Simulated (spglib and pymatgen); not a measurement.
**Na$_{2}$MoO$_{4}$: a form to analyse**

An unreduced description of a crystal follows.

```
Na2MoO4
1.0
    8.54096     4.92551    -5.01370
   -0.51746    -5.83384    -2.54569
   10.36432     3.90150   -11.04765
Mo Na O
2 4 8
Cartesian
  7.98497   1.82456  -7.70026
 10.57605   2.79993 -10.46217
 13.55099   4.77500 -11.58807
  4.09835   0.36149  -3.55739
  9.02178  -0.60468 -10.35406
 13.29226   1.85808 -12.86091
 10.92398   3.70605  -8.97928
  7.35409  -2.27151 -10.57513
  7.63704   0.91844  -9.18315
  6.81069   1.38252  -6.44856
 11.44396   0.41093 -13.17384
 11.75033   3.24197 -11.71387
  6.59961  -1.62028  -7.53428
 10.68947   1.06216 -10.13299
```

Q: Determine the space group and list the independent atoms.

A: Cubic, point group m-3m, Pearson symbol cF56, spinel structure; the primitive cell holds 14 atoms. Sites, in one of the equivalent choices of origin:

Space group Fd-3m, origin choice 1 (No. 227); a = b = c = 9.0313 Å, α = β = γ = 90.00°

| atom | site | symmetry | x | y | z |
|---|---|---|---|---|---|
| Na | 16d | .-3m | 0.6250 | 0.6250 | 0.6250 |
| Mo | 8a | -43m | 0.0000 | 0.0000 | 0.0000 |
| O | 32e | .3m | 0.3633 | 0.3633 | 0.3633 |

Coordinates from mp-18852 of the Materials Project (computed, not measured). Worked out with spglib and pymatgen to 0.01 Å.
